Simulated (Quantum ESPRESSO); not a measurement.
Field gradients of Sr$_{2}$H$_{3}$I from a PBE PAW density (pw.x of a modified build of Quantum ESPRESSO, JTH datasets) with the all-electron reconstruction of Petrilli and co-workers. The input of pw.x:

```
&CONTROL
  calculation = 'scf'
  prefix = 'x'
  pseudo_dir = './pseudo'
  outdir = './out'
  tprnfor = .true.
/
&SYSTEM
  ibrav = 0
  nat = 6
  ntyp = 3
  ecutwfc = 60
  ecutrho = 240
  occupations = 'fixed'
  nbnd = 19
/
&ELECTRONS
  conv_thr = 1e-11
/
ATOMIC_SPECIES
Sr 87.620 Sr.GGA_PBE-JTH.UPF
H 1.008 H.GGA_PBE-JTH.UPF
I 126.904 I.GGA_PBE-JTH.UPF
CELL_PARAMETERS angstrom
    4.242730016715     0.000000000000     0.000000000000
   -2.121365008358     3.674311975874     0.000000000000
    0.000000000000     0.000000000000     7.682750000000
ATOMIC_POSITIONS crystal
Sr     0.666667000000     0.333333000000     0.673453530962
Sr     0.333333666667     0.666666333333     0.326546469038
H      0.000000333333    -0.000000333333     0.500000000000
H      0.666667000000     0.333333000000     0.357250000000
H      0.333333666667     0.666666333333     0.642750000000
I      0.000000333333    -0.000000333333     0.000000000000
K_POINTS automatic
6 6 3 0 0 0
```
The cell was made here from a computed Materials Project entry: Sr1 and its equivalents moved by 0.04 Å along (0.00, 0.00, -1.00), space group kept. The parent is Sr2H3I in P-3m1; whether this form has been observed was not checked. Stability against distortions was not tested.

Vzz is the sum of three terms, each taken along its main axis: the smooth valence density, the ions (nucleus and frozen core) with the augmentation charges of all other spheres, and the all-electron minus smooth density in the atom's own sphere. The split hangs on the datasets.  Cores are frozen. Sr, I had no test against all-electron runs. Spin–orbit coupling is left out, a limit on I.

| site | smooth valence density | ions and other spheres | own sphere | Vzz (a.u.) |
|---|---|---|---|---|
| Sr (atoms 1, 2) | 0.014 | -0.008 | ? | ? |
| I (atom 6) | -0.070 | 0.083 | ? | ? |

Task: Complete the blanks.

Result: 
- Sr (atoms 1, 2), own sphere: 0.283
- Sr (atoms 1, 2), Vzz (a.u.): 0.289
- I (atom 6), own sphere: 1.287
- I (atom 6), Vzz (a.u.): 1.300
